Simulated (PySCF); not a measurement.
Gas-phase reaction: 4 CH2F = 2 CHF + 2 CH3 + F2

Energies from PySCF (xtb for GFN2), thermal terms from the rigid-rotor harmonic-oscillator model, ideal gas at 1 bar. † marks an energy on the PBE0/def2-TZVP geometry and frequencies; other levels use their own. MP2 freezes the core. Open shells (unrestricted): CH2F (multiplicity 2), CH3 (multiplicity 2); the rest are closed-shell singlets. GFN2 has no spin-polarisation term. CH2F, CHF: computed as isolated molecules; such fragments, hydroxides, amides, oligomers or adducts are transient or little studied in the gas. MP2 isn't extrapolated to the basis-set limit.

```
level               ΔH°(298 K), kJ
------------------  --------------
GFN2-xTB                       703
HF/def2-TZVP†                    ?
M06-2X/def2-TZVP†              753
MP2/def2-SVP†                    ?
MP2/def2-TZVPP†                755
PBE/def2-TZVP†                 744
r2SCAN/def2-TZVP†                ?
ωB97M-V/def2-TZVP†             712
ωB97X-V/def2-TZVP†               ?
```

Question: Fill in the missing entries.

Answer: 
- HF/def2-TZVP†, ΔH°(298 K), kJ: 796
- MP2/def2-SVP†, ΔH°(298 K), kJ: 759
- r2SCAN/def2-TZVP†, ΔH°(298 K), kJ: 782
- ωB97X-V/def2-TZVP†, ΔH°(298 K), kJ: 734
